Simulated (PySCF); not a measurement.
Gas-phase reaction: 2 C₂H₅OH + C₆H₆ = CO₂ + 3 C₃H₆ (cyclic)

Energies from PySCF, thermal terms from the rigid-rotor harmonic-oscillator model, ideal gas at 1 bar. 'Table' is the NASA 1993 thermochemical table (part measured, part estimated). S°(298 K) at PBE0/def2-TZVP differs from the NASA 1993 table for C₂H₅OH (-11 J/mol/K); whether the harmonic model or the table's entry is off was not settled. † marks an energy on the PBE0/def2-TZVP geometry and frequencies; other levels use their own. MP2 freezes the core. 6-31G* has spherical d functions here. All species are closed-shell singlets. B3LYP is the form with VWN-RPA correlation. For this reaction the table lies outside the span of B3LYP, M06-2X, MP2, r2SCAN, ωB97M-V, ωB97X-V in their largest bases here; which side is off was not settled. No R ln 2 is added for the mirror-image form of C₂H₅OH. MP2 isn't extrapolated to the basis-set limit; its ΔH°(298 K) is 96.2 kJ in def2-SVP and 139.8 kJ in def2-TZVPP. The harmonic model lacks anharmonicity and excited electronic states, which grow with temperature; levels with a mode under 35 cm⁻¹ are left out. Internal rotation in C₂H₅OH is treated as a harmonic vibration of one conformer, which makes the entropy rough.

```tsv
level	ΔH°(298 K), kJ	minus table	ΔG°(1200 K), kJ
table	153.4	-	41.9
B3LYP/6-31G*	120.1	-33.3	-17.3
BLYP/def2-TZVP†	127.3	-26.1	-6.3
HF/6-31G*	100.4	-53.0	-36.4
MP2/def2-SVP†	96.2	-57.2	-37.4
ωB97X-V/def2-TZVP†	112.3	-41.1	-21.3
```
